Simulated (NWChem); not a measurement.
C₂H₄Cl₂Si; SMILES C=C(Cl)[SiH2]Cl

```xyz
9

C     -1.4815    -1.6656    -0.7013
C     -0.4996    -0.9738    -0.0912
Cl     1.1014    -1.6636     0.1148
Si    -0.7052     0.7575     0.6182
Cl     0.5469     2.0860    -0.3778
H     -2.4752    -1.2068    -0.8259
H     -1.3294    -2.6864    -1.0875
H     -2.1303     1.1818     0.4184
H     -0.3274     0.7633     2.0677
```
Atoms are numbered in this order, from 1.

All runs: NWChem. Structure relaxed at the PBE-D3(BJ)/def2-SVP level. Level PBE/def2-SVP: energy and gradient on several grids; changes count from the extra-fine grid, which is no exact limit either.

Task: Which is the coarsest grid (medium; xfine; xcoarse; coarse; fine) from which on the energy stays within 50 μHa and each gradient component within 100 μHa/bohr of xfine?

Result: medium.
```json
[
 {"grid": "xcoarse", "size of the energy change (μHa)": "1000", "largest change of a gradient component (μHa/bohr)": "2000", "time, medium = 1 (rough)": "about 1"},
 {"grid": "coarse", "size of the energy change (μHa)": "20", "largest change of a gradient component (μHa/bohr)": "200", "time, medium = 1 (rough)": "about 1"},
 {"grid": "medium", "size of the energy change (μHa)": "< 10", "largest change of a gradient component (μHa/bohr)": "30", "time, medium = 1 (rough)": "about 1"},
 {"grid": "fine", "size of the energy change (μHa)": "< 10", "largest change of a gradient component (μHa/bohr)": "< 30", "time, medium = 1 (rough)": "about 1"},
 {"grid": "xfine", "size of the energy change (μHa)": "< 10", "largest change of a gradient component (μHa/bohr)": "< 30", "time, medium = 1 (rough)": "2"}
]
```
